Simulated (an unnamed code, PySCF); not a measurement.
Gas-phase reaction in SMILES: CCC[C@H](C)O + 5 [H][H] (H2) → 5 C (CH4) + O (H2O)
Each molecule is optimised on its own at B3LYP-D3(BJ)/def2-TZVP (unnamed code), one conformer each, not searched for the lowest. Frequencies are from the unnamed code or PySCF.

Wanted: energy of full hydrogenation (enthalpy at 298 K, with B3LYP-D3(BJ) rigid-rotor harmonic-oscillator terms), in kJ/mol. Valence correlation only, unless marked. Spin-orbit coupling is left out. No relativistic terms. Basis-set limits of correlation are two-point, X^-3; Hartree-Fock from the larger set.

| level | program | energy of full hydrogenation (kJ/mol) |
|---|---|---|
| BLYP-D4/def2-TZVPD | unnamed code + dftd4 | -292.0 |
| CAM-B3LYP-D4/def2-TZVPD | unnamed code + dftd4 | [?] |
| LC-wPBE-D3(BJ)/def2-TZVPD | unnamed code + dftd3 | -299.6 |
| RPA@PBE/cc-pVTZ | unnamed code | [?] |
| CCSD(T)/CBS(cc-pVTZ,cc-pVQZ) | unnamed code | -298.0 |

### Question
Complete the blanks.

### Answer

- CAM-B3LYP-D4/def2-TZVPD, energy of full hydrogenation (kJ/mol): -310.5
- RPA@PBE/cc-pVTZ, energy of full hydrogenation (kJ/mol): -282.9
